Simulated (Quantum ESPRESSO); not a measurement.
Quadrupole interaction in Sr2NbGaO6 (changed cell)

```
CELL_PARAMETERS angstrom
      0.00000     4.00021     4.00021
      4.00021     0.00000     4.00021
      4.00021     4.00021     0.00000
ATOMIC_POSITIONS crystal
  Sr 0.25000 0.25000 0.25000
  Sr 0.75000 0.75000 0.75000
  Nb 0.00000 0.00000 0.00000
  Ga 0.50000 0.50000 0.50000
  O  0.74422 0.25578 0.25578
  O  0.25578 0.74422 0.74422
  O  0.25578 0.74422 0.25578
  O  0.74422 0.25578 0.74422
  O  0.25578 0.25578 0.74422
  O  0.74422 0.74422 0.25578
```
The cell was made here from a computed Materials Project entry: O5 and its equivalents moved by 0.04 Å along (1.00, 0.00, 0.00), space group kept. The parent is Sr2NbGaO6 in Fm-3m; whether this form has been observed was not checked. Stability against distortions was not tested. The run has no spin polarisation.

Principal values are ordered |Vxx| ≤ |Vyy| ≤ |Vzz|, η = (Vxx − Vyy)/Vzz, and C_Q = eQVzz/h is given by its size. Cores are frozen. Against all-electron runs on small test molecules, this scheme's |Vzz| missed by −2 to +6 % on O.

Quadrupole moments taken as inputs (sizes, barn, from the tables of PySCF and pymatgen): ⁸⁷Sr 0.305, ⁹³Nb 0.32, ⁶⁹Ga 0.171, ¹⁷O 0.0256.

Problem. What do the calculations give at each independent site (field gradients by the PAW reconstruction of the field gradient on a scalar-relativistic PBE ground state (a modified build of Quantum ESPRESSO, JTH datasets), 22.5 Ha, k-mesh 5×5×5 through Γ)?

Solution. 
| site | site symmetry | Vzz (10²¹ V/m²) | η_Q | ∣C_Q∣ (MHz) |
|---|---|---|---|---|
| Sr (atoms 1, 2) | -43m | 0 | – | 0 (⁸⁷Sr) |
| Nb (atom 3) | m-3m | 0 | – | 0 (⁹³Nb) |
| Ga (atom 4) | m-3m | 0 | – | 0 (⁶⁹Ga) |
| O (atoms 5, 6, 7, 8, 9, 10) | 4mm | 3.53 | 0.00 | 2.18 (¹⁷O) |
